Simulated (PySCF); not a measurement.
Gas-phase reaction: 4 GeHF3 + Ge2H6 + H2O = 6 GeH2F2 + O

Method: PySCF energies plus ideal-gas RRHO corrections (1 bar). † marks an energy on the PBE0/def2-TZVP geometry and frequencies; other levels use their own. 6-31G* has spherical d functions here. Open shells (unrestricted): O (multiplicity 3, electronic degeneracy 9); the rest are closed-shell singlets. Spin-orbit splitting is ignored; it lowers the true energy and changes the entropy of O. B3LYP is the form with VWN-RPA correlation. Ge: all electrons, no relativistic terms. GeHF3, GeH2F2: computed as isolated molecules; such fragments, hydroxides, amides, oligomers or adducts are transient or little studied in the gas. The harmonic model lacks anharmonicity and excited electronic states, which grow with temperature; levels with a mode under 35 cm⁻¹ are left out. Internal rotation in Ge2H6 is treated as a harmonic vibration of one conformer, which makes the entropy rough.

ΔH° and ΔS° at 298 K: B3LYP/6-31G* 486 kJ, 156 J/K; B3LYP/def2-TZVP† 496 kJ, 158 J/K; HF/6-31G* 260 kJ, 161 J/K; PBE/def2-TZVP† 551 kJ, 158 J/K.

**Question.** With the heat capacities included, give log10 K (1 bar) at 600, 1400, 1600, 1800, 2500 K from B3LYP/6-31G*, B3LYP/def2-TZVP†, HF/6-31G*, PBE/def2-TZVP†.

**Answer.** 
```json
[
 {"T (K)": "600", "B3LYP/6-31G*": "-34.4", "B3LYP/def2-TZVP†": "-35.1", "HF/6-31G*": "-14.4", "PBE/def2-TZVP†": "-39.8"},
 {"T (K)": "1400", "B3LYP/6-31G*": "-10.4", "B3LYP/def2-TZVP†": "-10.6", "HF/6-31G*": "-1.7", "PBE/def2-TZVP†": "-12.6"},
 {"T (K)": "1600", "B3LYP/6-31G*": "-8.1", "B3LYP/def2-TZVP†": "-8.3", "HF/6-31G*": "-0.5", "PBE/def2-TZVP†": "-10.1"},
 {"T (K)": "1800", "B3LYP/6-31G*": "-6.4", "B3LYP/def2-TZVP†": "-6.5", "HF/6-31G*": "0.4", "PBE/def2-TZVP†": "-8.1"},
 {"T (K)": "2500", "B3LYP/6-31G*": "-2.5", "B3LYP/def2-TZVP†": "-2.5", "HF/6-31G*": "2.5", "PBE/def2-TZVP†": "-3.6"}
]
```
